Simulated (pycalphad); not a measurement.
CALPHAD calculation (pycalphad, COST 507 light-alloy database (1999)), 1 atm. These are 1990s assessments: newer ones move some temperatures and phases. Phase fractions are per mole of atoms. Diffusion is slow at the low end, where real alloys seldom reach equilibrium.

Q: Give the equilibrium state of Al-4.278Cu-1.126Mg (wt.%) at 380 K.

A: FCC_A1, fraction 0.932, with 0.01 Cu, 0.04 Mg wt.%; SPHASE, fraction 0.050, with 44.8 Cu, 17.1 Mg wt.%; ALCU_THETA, fraction 0.018, with 54.1 Cu, no Mg wt.%.

Q: Give the equilibrium state of Al-4.278Cu-1.126Mg (wt.%) at 700 K.

A: FCC_A1, fraction 0.972, with 2.3 Cu, 1.2 Mg wt.%; ALCU_THETA, fraction 0.028, with 53.3 Cu, no Mg wt.%.

Database names, with the compositions (at.%) that they take in these runs: ALCU_THETA: Al 67 Cu 32; SPHASE: Al 50 Cu 25 Mg 25. FCC_A1 is fcc. An entry "none" or "no" means that the model of the phase leaves that element out.
